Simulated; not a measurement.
A set of related cells and their density of states at the Fermi level.

Cell A: NbRu (CsCl type, Pm-3m), 2 atoms in the cell; this is a cell whose start was taken from, or built on, an entry of a structure database, and that this text hasn't matched to a measured one; spin state with PBE: run without spin, k-point mesh 16×16×16 on the run's own vectors.
```yaml
crystal:
  lattice:
    - [3.17492, 0.00000, 0.00000]
    - [0.00000, 3.17492, 0.00000]
    - [0.00000, 0.00000, 3.17492]
  atoms:
    - { symbol: Ru, position: [0.50000, 0.50000, 0.50000] }
    - { symbol: Nb, position: [0.00000, 0.00000, 0.00000] }
```

Cell B: NbRu (P4/mmm), 2 atoms in the cell; this is a cell whose start was taken from, or built on, an entry of a structure database, and that this text hasn't matched to a measured one; spin state with PBE: run without spin, k-point mesh 16×16×14 on the run's own vectors.
```xyz
2
Lattice="3.0595 0.0000 0.0000 0.0000 3.0595 0.0000 0.0000 0.0000 3.4181" Properties=species:S:1:pos:R:3 pbc="T T T"
Ru     1.5297     1.5297     1.7091
Nb     0.0000     0.0000     0.0000
```

Computed with an electronic-structure code (plane waves, PAW), the program's default PAW set, cutoff 500 eV. The structures are at rest with PBE; other levels are single points on them. Neutral cells; Fermi-Dirac smearing of at most 0.10 eV in the solids, energies taken to zero width. The lattices are those relaxed with PBE, so at other levels the solids can be strained. The runs are scalar-relativistic, without spin-orbit coupling. A dispersion term ran beside these levels; it doesn't touch the electrons. Both spins, broadened by a Gaussian of 0.2 eV on the run's mesh.

### Question
Give the density of states at the Fermi level (states/eV per atom) at the level r2SCAN, cell by cell.

### Answer
```tsv
system	r2SCAN
A	1.5
B	1.1
```

With r2SCAN the value of A exceeds that of B by 0.4 states/eV per atom.

The program is an electronic-structure code.
